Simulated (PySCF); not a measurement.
```xyz
6

Cl     2.0878    -0.4538    -0.0071
C      0.5679     0.3383     0.0002
C     -0.5679    -0.3383    -0.0002
Cl    -2.0878     0.4538     0.0071
H      0.6168     1.4188     0.0050
H     -0.6168    -1.4188    -0.0050
```

Charge 0, multiplicity 1.

Task: Give the Mulliken and meta-Löwdin atomic charges from PySCF 2.14.0 with PBE0-D4/def2-TZVP.

Result: 
```json
[
 {"atom": "Cl1", "Mulliken (e)": "-0.07", "meta-Löwdin (e)": "-0.02"},
 {"atom": "C2", "Mulliken (e)": "-0.09", "meta-Löwdin (e)": "-0.13"},
 {"atom": "C3", "Mulliken (e)": "-0.09", "meta-Löwdin (e)": "-0.13"},
 {"atom": "Cl4", "Mulliken (e)": "-0.07", "meta-Löwdin (e)": "-0.02"},
 {"atom": "H5", "Mulliken (e)": "0.16", "meta-Löwdin (e)": "0.15"},
 {"atom": "H6", "Mulliken (e)": "0.16", "meta-Löwdin (e)": "0.15"}
]
```
